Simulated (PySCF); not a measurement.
Gas-phase reaction: GeH₂Cl₂ + GeCl₂ + Cl₂ = 2 GeHCl₃

Energies from PySCF, thermal terms from the rigid-rotor harmonic-oscillator model, ideal gas at 1 bar. † marks an energy on the PBE0/def2-TZVP geometry and frequencies; other levels use their own. CCSD(T) freezes the core. 6-31G* has spherical d functions here. All species are closed-shell singlets. B3LYP is the form with VWN-RPA correlation. Ge: all electrons, no relativistic terms. CCSD(T) isn't extrapolated to the basis-set limit; its ΔH°(298 K) is -376.3 kJ in def2-SVP and -369.0 kJ in def2-TZVPP. The harmonic model lacks anharmonicity and excited electronic states, which grow with temperature; levels with a mode under 35 cm⁻¹ are left out.

```csv
level,"ΔE electronic, kJ","ΔH°(298 K), kJ","ΔS°(298 K), J/K","ΔG°(1200 K), kJ"
B3LYP/def2-TZVP†,-309,-304,-160,-121
CCSD(T)/def2-TZVPP†,-374,-369,-160,-185
HF/6-31G*,-371,-366,-163,-178
HF/def2-TZVP†,-373,-368,-160,-184
M06-2X/def2-TZVP†,-375,-370,-160,-187
PBE/def2-SVP,-338,-333,-159,-151
PBE/def2-TZVP†,-316,-311,-160,-127
PBE0/def2-QZVP†,-344,-339,-160,-156
ωB97X-V/def2-TZVP†,-369,-364,-160,-180
```
ΔH° is lowest at M06-2X/def2-TZVP† and highest at B3LYP/def2-TZVP†. No reference value is set beside these.
